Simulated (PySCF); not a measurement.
Gas-phase reaction: CH3SiH → H2CSiH2

Computed with PySCF and rigid-rotor harmonic-oscillator thermochemistry at 1 bar. † marks an energy on the PBE0/def2-TZVP geometry and frequencies; other levels use their own. 6-31G* has spherical d functions here. All species are closed-shell singlets. B3LYP is the form with VWN-RPA correlation. CH3SiH, H2CSiH2: computed as isolated molecules; such fragments, hydroxides, amides, oligomers or adducts are transient or little studied in the gas.

PBE0/def2-SVP† gives ΔH°(298 K) = -8 kJ.

Problem. What do PBE0/def2-QZVP†, B3LYP/6-31G*, PBE/def2-TZVP† give?

Solution. PBE0/def2-QZVP†: -13 kJ; B3LYP/6-31G*: -5 kJ; PBE/def2-TZVP†: -19 kJ. For scale, ΔH°(298 K) is -8 kJ at this level, -6 kJ at ωB97M-V/def2-TZVP†, and runs from -28 to 19 kJ over the 20 levels computed.
